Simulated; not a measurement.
Dissociation curve of SMILES C=S (CH2S). The C1–S4 bond (C1 also carries H, H; S4 carries nothing else) is pulled apart rigidly from the PBE0/def2-TZVP optimised geometry.

Level of theory: FIC MRCISD+Q on CASSCF(12,10)/cc-pVTZ, frozen core run with an electronic-structure code.

Question: Relative to R = 1.64 Å, what are the energies at R = 2.67, 3.17, 3.52, 3.90 Å?

Answer: 106.8 kcal/mol at 2.67 Å, 124.8 kcal/mol at 3.17 Å, 128.4 kcal/mol at 3.52 Å, 129.9 kcal/mol at 3.90 Å.
